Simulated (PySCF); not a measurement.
Constitutional and geometric isomers with formula C2H3NO. Gas-phase values, no solvent. One relaxed conformer stands for each flexible species; it need not be the lowest. Strings in code marks are SMILES.

The T1 excitation (TDA) from two functionals at the same geometries (B3LYP-D3(BJ)/def2-TZVP), both in PySCF: PBE-D3(BJ)/def2-TZVP and M06-2X/def2-TZVP. Excitations are Tamm–Dancoff values on a coarser integration grid. The basis has no diffuse functions, so Rydberg states are missing or too high.

| species | M06-2X/def2-TZVP (eV) |
|---|---|
| `[H]/N=C1\CO1` | 5.66 |
| `N=C=CO` | 2.94 |
| `NC#CO` | 5.72 |
| `C(N)=C=O` | 3.08 |

Q: What does PBE-D3(BJ)/def2-TZVP give for each?

A: 
- `[H]/N=C1\CO1`: 5.45
- `N=C=CO`: 2.63
- `NC#CO`: 4.48
- `C(N)=C=O`: 3.03
Over these rows, drawn at random from the members with no instability flagged (it was tested for open shells, ions and some series alone), PBE minus M06-2X: mean -0.45 eV, from -1.24 eV to -0.05 eV.
